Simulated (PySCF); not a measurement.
Gas-phase reaction: 3 SnO + 3 SnBr4 = 6 SnBr2 + O3

Computed with PySCF and rigid-rotor harmonic-oscillator thermochemistry at 1 bar. † marks an energy on the PBE0/def2-TZVP geometry and frequencies; other levels use their own. All species are closed-shell singlets. Sn: scalar-relativistic def2 core potential, no spin-orbit coupling. Br: all electrons, no relativistic terms. The harmonic model lacks anharmonicity and excited electronic states, which grow with temperature; levels with a mode under 35 cm⁻¹ are left out. Strong static correlation: O3. Soft modes under 120 cm⁻¹ make the harmonic entropy rough for SnBr4, SnBr2.

ΔH° and ΔS° at 298 K: HF/def2-TZVP† 261 kJ, 273 J/K; PBE/def2-SVP 102 kJ, 267 J/K; PBE/def2-TZVP† 171 kJ, 273 J/K; LDA/def2-TZVP† 214 kJ, 273 J/K; ωB97X-V/def2-TZVP† 305 kJ, 273 J/K.

**Question.** With the heat capacities included, give log10 K (1 bar) at 600, 800, 1200, 1600, 1800 K from HF/def2-TZVP†, PBE/def2-SVP, PBE/def2-TZVP†, LDA/def2-TZVP†, ωB97X-V/def2-TZVP†.

**Answer.** 
| T (K) | HF/def2-TZVP† | PBE/def2-SVP | PBE/def2-TZVP† | LDA/def2-TZVP† | ωB97X-V/def2-TZVP† |
|---|---|---|---|---|---|
| 600 | -8.8 | 4.7 | -0.9 | -4.7 | -12.6 |
| 800 | -3.4 | 6.7 | 2.5 | -0.3 | -6.3 |
| 1200 | 1.8 | 8.4 | 5.8 | 3.9 | -0.1 |
| 1600 | 4.3 | 9.2 | 7.3 | 5.8 | 2.9 |
| 1800 | 5.1 | 9.4 | 7.7 | 6.5 | 3.8 |
